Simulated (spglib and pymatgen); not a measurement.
## Sr$_{2}$TiFeO$_{6}$ in Fm-3m

Space group Fm-3m (No. 225); a = b = c = 7.883 Å, α = β = γ = 90.00°

```json
[
 {"atom": "Sr", "site": "8c", "symmetry": "-43m", "x": "0.2500", "y": "0.2500", "z": "0.2500"},
 {"atom": "Ti", "site": "4b", "symmetry": "m-3m", "x": "0.5000", "y": "0.5000", "z": "0.5000"},
 {"atom": "Fe", "site": "4a", "symmetry": "m-3m", "x": "0.0000", "y": "0.0000", "z": "0.0000"},
 {"atom": "O", "site": "24e", "symmetry": "4m.m", "x": "0.0000", "y": "0.0000", "z": "0.2513"}
]
```

Task: Expand the sites to the full conventional cell.

Result: 40 atoms, in fractional coordinates:

| atom | x | y | z |
|---|---|---|---|
| Sr | 0.2500 | 0.2500 | 0.2500 |
| Sr | 0.2500 | 0.2500 | 0.7500 |
| Sr | 0.2500 | 0.7500 | 0.2500 |
| Sr | 0.2500 | 0.7500 | 0.7500 |
| Sr | 0.7500 | 0.2500 | 0.2500 |
| Sr | 0.7500 | 0.2500 | 0.7500 |
| Sr | 0.7500 | 0.7500 | 0.2500 |
| Sr | 0.7500 | 0.7500 | 0.7500 |
| Ti | 0.0000 | 0.0000 | 0.5000 |
| Ti | 0.0000 | 0.5000 | 0.0000 |
| Ti | 0.5000 | 0.0000 | 0.0000 |
| Ti | 0.5000 | 0.5000 | 0.5000 |
| Fe | 0.0000 | 0.0000 | 0.0000 |
| Fe | 0.0000 | 0.5000 | 0.5000 |
| Fe | 0.5000 | 0.0000 | 0.5000 |
| Fe | 0.5000 | 0.5000 | 0.0000 |
| O | 0.0000 | 0.0000 | 0.2513 |
| O | 0.0000 | 0.0000 | 0.7487 |
| O | 0.0000 | 0.2487 | 0.5000 |
| O | 0.0000 | 0.2513 | 0.0000 |
| O | 0.0000 | 0.5000 | 0.2487 |
| O | 0.0000 | 0.5000 | 0.7513 |
| O | 0.0000 | 0.7487 | 0.0000 |
| O | 0.0000 | 0.7513 | 0.5000 |
| O | 0.2487 | 0.0000 | 0.5000 |
| O | 0.2487 | 0.5000 | 0.0000 |
| O | 0.2513 | 0.0000 | 0.0000 |
| O | 0.2513 | 0.5000 | 0.5000 |
| O | 0.5000 | 0.0000 | 0.2487 |
| O | 0.5000 | 0.0000 | 0.7513 |
| O | 0.5000 | 0.2487 | 0.0000 |
| O | 0.5000 | 0.2513 | 0.5000 |
| O | 0.5000 | 0.5000 | 0.2513 |
| O | 0.5000 | 0.5000 | 0.7487 |
| O | 0.5000 | 0.7487 | 0.5000 |
| O | 0.5000 | 0.7513 | 0.0000 |
| O | 0.7487 | 0.0000 | 0.0000 |
| O | 0.7487 | 0.5000 | 0.5000 |
| O | 0.7513 | 0.0000 | 0.5000 |
| O | 0.7513 | 0.5000 | 0.0000 |

Coordinates from mp-1094048 of the Materials Project (computed, not measured). (spglib and pymatgen; tolerance 0.01 Å.)
